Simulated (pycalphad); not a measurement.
Computed with pycalphad from the COST 507 light-alloy database (1999), at 1 atm. The data set is of 1999 and partly superseded. Amounts are mole fractions of atoms. Kinetics are ignored, which matters at the lower temperatures.

Task: Give the equilibrium state of Al-7.09Zn (at.%) at 167 °C.

Result: 
```
T = 440.00 K, P = 101325 Pa, N = 1 mol of atoms
G = -13726 J/mol, H = 4135 J/mol, S = 40.59 J/(mol K)  (SER reference)
chemical potentials (J/mol): Al -13317, Zn -19089
phase             fraction      x(Al)      x(Zn)
FCC_A1              0.9687     0.9590     0.0410
HCP_ZN              0.0313     0.0039     0.9961
```

Task: Give the equilibrium state of Al-7.09Zn (at.%) at 607 °C.

Result: fcc, fraction 0.889, with 6.1 Zn at.%; liquid, fraction 0.111, with 15.1 Zn at.%.

FCC_A1 is fcc; HCP_ZN is hcp (Zn).
